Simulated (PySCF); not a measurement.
C4H9O, SMILES C([CH2])CCO, multiplicity 2.

Geometry optimised at r2SCAN-D4/def2-SVP. The isomer is the one that the SMILES or the coordinates give; other isomers of the formula were not compared. Other conformers were not sampled.

The numbers are results of TDA-PBE/def2-SVPD run with PySCF, not measurements.

Vertical excitations. Gas-phase values at a fixed geometry.

Give excitation energies, oscillator strengths and character. (Estimate from the structure and the level; the computed values follow.)


| state | energy (eV) | λ (nm) | f | main pairs |
|---|---|---|---|---|
| root 1 | 3.79 | 327 | 0.023 | β HOMO→LUMO 99 % |
| root 2 | 4.55 | 272 | 0.003 | α HOMO→LUMO 100 % |
| root 3 | 4.85 | 255 | 0.004 | α HOMO→LUMO+1 100 % |
| root 4 | 5.10 | 243 | 0.001 | β HOMO−1→LUMO 99 % |
| root 5 | 5.39 | 230 | 0.021 | α HOMO→LUMO+2 99 % |
| root 6 | 5.53 | 224 | 0.003 | α HOMO→LUMO+3 98 % |
| root 7 | 5.66 | 219 | 0.001 | β HOMO−2→LUMO 97 % |
| root 8 | 5.82 | 213 | 0.002 | β HOMO−3→LUMO 98 % |
| root 9 | 6.03 | 206 | 0.000 | α HOMO−1→LUMO 38 %, β HOMO→LUMO+1 61 % |
| root 10 | 6.24 | 199 | 0.001 | α HOMO→LUMO+4 98 % |
Unrestricted roots are not spin-pure.
